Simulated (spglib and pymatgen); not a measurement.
K$_{7}$(FeTe$_{2}$)$_{4}$ in P4₂/nmc

```cif
data_Fe8K14Te16
_chemical_formula_sum 'K14 Fe8 Te16'
_space_group_name_H-M_alt 'P42/nmc :1'
_space_group_IT_number 137
_space_group_name_Hall 'P 4n 2n -1n'
_cell_length_a 12.23308
_cell_length_b 12.23308
_cell_length_c 8.69777
_cell_angle_alpha 90.000
_cell_angle_beta 90.000
_cell_angle_gamma 90.000
loop_
_space_group_symop_operation_xyz
  'x, y, z'
  '-y+1/2, x+1/2, z+1/2'
  '-x, -y, z'
  'y+1/2, -x+1/2, z+1/2'
  'x+1/2, -y+1/2, -z+1/2'
  '-y, -x, -z'
  '-x+1/2, y+1/2, -z+1/2'
  'y, x, -z'
  '-x+1/2, -y+1/2, -z+1/2'
  'y, -x, -z'
  'x+1/2, y+1/2, -z+1/2'
  '-y, x, -z'
  '-x, y, z'
  'y+1/2, x+1/2, z+1/2'
  'x, -y, z'
  '-y+1/2, -x+1/2, z+1/2'
loop_
_atom_site_label
_atom_site_type_symbol
_atom_site_symmetry_multiplicity
_atom_site_Wyckoff_symbol
_atom_site_fract_x
_atom_site_fract_y
_atom_site_fract_z
_atom_site_occupancy
K1 K 2 a 0.00000 0.00000 0.00000 1
K2 K 4 d 0.00000 0.50000 0.04184 1
K3 K 8 f 0.24175 0.24175 0.00000 1
Fe1 Fe 8 g 0.10478 0.00000 0.39397 1
Te1 Te 8 g 0.00000 0.18125 0.32523 1
Te2 Te 8 g 0.27291 0.00000 0.21378 1
```

**Question.** How many optical modes are there at Γ, of which symmetry, and which show in IR and Raman spectra?

**Answer.** Point group 4/mmm, 38 atoms in the primitive cell, 114 modes. Γ = 8A1g + 5A2g + 10B1g + 4B2g + 15Eg + 4A1u + 10A2u + 5B1u + 8B2u + 15Eu. Acoustic: A2u + Eu. IR active: 9A2u + 14Eu. Raman active: 8A1g + 10B1g + 4B2g + 15Eg. Silent: 5A2g + 4A1u + 5B1u + 8B2u. (Labels as in phonopy's character tables, standard setting.)

The structure is the DFT-relaxed one (GGA, GGA+U or r2SCAN) of Materials Project entry mp-1194770. (spglib and pymatgen; tolerance 0.01 Å.)
